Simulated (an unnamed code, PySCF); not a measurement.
Molecule: C3H7Se (charge 0, doublet). It need not be the lowest isomer of its formula. 
Coordinates optimised at B3LYP-D3(BJ)/def2-TZVP (unnamed code):
SMILES: [CH2][Se]CC
```xyz
11

C      1.4367     0.5765    -0.8404
Se     0.4752    -0.4373     0.3769
C     -1.2052     0.5964     0.3566
C     -1.9765     0.4736    -0.9463
H      1.1293     1.5857    -1.0700
H      2.4212     0.2289    -1.1113
H     -0.9364     1.6288     0.5775
H     -1.7735     0.2087     1.2015
H     -2.2539    -0.5624    -1.1428
H     -1.3826     0.8271    -1.7894
H     -2.8914     1.0709    -0.9010
```
Charge 0, spin multiplicity 2.

Dipole moments at this geometry, in debye (magnitudes).

```
level                program  dipole (D)
-------------------  -------  ----------
SVWN5/def2-TZVPD     unnamed        1.56
B3LYP/def2-TZVPD     unnamed        1.49
r2SCANh/def2-TZVPD   unnamed        1.53
M06-2X/def2-TZVPD      PySCF        1.51
wB97M-V/def2-TZVPD   unnamed  (withheld)
CCSD(T)/aug-cc-pVDZ  unnamed  (withheld)
```

Task: Some entries are withheld; supply them.

Result: 
- wB97M-V/def2-TZVPD, dipole (D): 1.47
- CCSD(T)/aug-cc-pVDZ, dipole (D): 1.47
